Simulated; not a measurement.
Breaking a bond: AlC (cation, charge +1), lowest triplet found (which spin is the ground state isn't settled by this scan).

Levels of theory: CASSCF(6,8)/aug-cc-pVDZ.

The active space was taken from AVAS on the full valence shells. The lowest solution found at each distance is kept, so the active orbitals can change their character along the curve. Natural occupation numbers of the active orbitals:

```tsv
R / Å	occupations
1.43	1.98 1.59 0.99 0.99 0.40 0.02 0.02 0.01
1.54	1.98 1.60 0.99 0.99 0.39 0.02 0.02 0.01
1.63	1.98 1.62 0.99 0.99 0.37 0.02 0.02 0.01
1.70	1.98 1.63 0.99 0.99 0.36 0.02 0.02 0.01
1.81	1.97 1.66 0.99 0.99 0.33 0.02 0.02 0.02
1.87	1.97 1.68 0.99 0.99 0.31 0.02 0.02 0.02
1.93	1.97 1.70 0.99 0.99 0.29 0.03 0.03 0.02
1.99	1.97 1.72 0.99 0.99 0.27 0.03 0.03 0.02
2.03	1.97 1.73 0.99 0.99 0.25 0.03 0.03 0.02
2.15	1.96 1.77 0.99 0.99 0.21 0.03 0.03 0.02
2.22	1.96 1.80 0.99 0.99 0.18 0.03 0.03 0.03
```

The scan ran from 1.43 to 6.71 Å; beyond the distances shown full CI changes its symmetry label.
